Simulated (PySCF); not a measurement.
Gas-phase reaction: 2 MoO3 + O2 + 4 H = 2 MoO2(OH)2

Method: PySCF energies plus ideal-gas RRHO corrections (1 bar). S°(298 K) at PBE0/def2-TZVP differs from the NASA 1993 table for MoO3 (+7 J/mol/K); whether the harmonic model or the table's entry is off was not settled. † marks an energy on the PBE0/def2-TZVP geometry and frequencies; other levels use their own. MP2 and CCSD(T) freeze the core. Open shells (unrestricted): O2 (multiplicity 3), H (multiplicity 2); the rest are closed-shell singlets. Mo: scalar-relativistic def2 core potential, no spin-orbit coupling. No R ln 2 is added for the mirror-image form of MoO2(OH)2. MP2 isn't extrapolated to the basis-set limit; its ΔH°(298 K) is -1731.7 kJ in def2-SVP and -1820.0 kJ in def2-TZVPP. CCSD(T) isn't extrapolated to the basis-set limit; its ΔH°(298 K) is -1815.7 kJ in def2-SVP and -1900.1 kJ in def2-TZVPP. The harmonic model lacks anharmonicity and excited electronic states, which grow with temperature; levels with a mode under 35 cm⁻¹ are left out. Strong static correlation: MoO3. Warning, large T1 diagnostic: MoO2(OH)2, MoO3 (CCSD(T)/def2-TZVPP†).

ΔH° and ΔS° at 298 K: CCSD(T)/def2-TZVPP† -1900 kJ, -570 J/K; MP2/def2-SVP† -1732 kJ, -570 J/K; PBE0/def2-TZVP -1862 kJ, -570 J/K; r2SCAN/def2-TZVP† -1873 kJ, -570 J/K; ωB97M-V/def2-TZVP† -1931 kJ, -570 J/K; ωB97X-V/def2-TZVP† -1906 kJ, -570 J/K.

**Question.** With the heat capacities included, give log10 K (1 bar) at 500, 600, 800, 1000, 2500 K from CCSD(T)/def2-TZVPP†, MP2/def2-SVP†, PBE0/def2-TZVP, r2SCAN/def2-TZVP†, ωB97M-V/def2-TZVP†, ωB97X-V/def2-TZVP†.

**Answer.** 
```json
[
 {"T (K)": "500", "CCSD(T)/def2-TZVPP†": "168.6", "MP2/def2-SVP†": "151.0", "PBE0/def2-TZVP": "164.6", "r2SCAN/def2-TZVP†": "165.8", "ωB97M-V/def2-TZVP†": "171.8", "ωB97X-V/def2-TZVP†": "169.2"},
 {"T (K)": "600", "CCSD(T)/def2-TZVPP†": "135.4", "MP2/def2-SVP†": "120.8", "PBE0/def2-TZVP": "132.1", "r2SCAN/def2-TZVP†": "133.1", "ωB97M-V/def2-TZVP†": "138.1", "ωB97X-V/def2-TZVP†": "136.0"},
 {"T (K)": "800", "CCSD(T)/def2-TZVPP†": "94.0", "MP2/def2-SVP†": "83.0", "PBE0/def2-TZVP": "91.5", "r2SCAN/def2-TZVP†": "92.2", "ωB97M-V/def2-TZVP†": "96.0", "ωB97X-V/def2-TZVP†": "94.4"},
 {"T (K)": "1000", "CCSD(T)/def2-TZVPP†": "69.1", "MP2/def2-SVP†": "60.3", "PBE0/def2-TZVP": "67.1", "r2SCAN/def2-TZVP†": "67.7", "ωB97M-V/def2-TZVP†": "70.7", "ωB97X-V/def2-TZVP†": "69.4"},
 {"T (K)": "2500", "CCSD(T)/def2-TZVPP†": "9.4", "MP2/def2-SVP†": "5.9", "PBE0/def2-TZVP": "8.7", "r2SCAN/def2-TZVP†": "8.9", "ωB97M-V/def2-TZVP†": "10.1", "ωB97X-V/def2-TZVP†": "9.6"}
]
```
